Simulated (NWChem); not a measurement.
```
            SMILES        formula  geometry optimised at
-  ---------------  -------------  ---------------------
A       [F][Pb][I]  PbIF, singlet          PBE0/def2-SVP
B  C=[CH][InH][OH]        C2H5InO          PBE0/def2-SVP
C  C=[CH][GaH][OH]        C2H5GaO          PBE0/def2-SVP
D         [PbH][I]  PbHI, singlet          PBE0/def2-SVP
```

Task: Rank by static isotropic polarisability, lowest first, as NWChem gives it at B3LYP/def2-SVPD; def2 core potentials past Kr. Flexible species stand in one conformer each, which need not be the lowest.

Result: C (58.1 bohr³), B (66.8 bohr³), A (82.4 bohr³), D (88.3 bohr³)
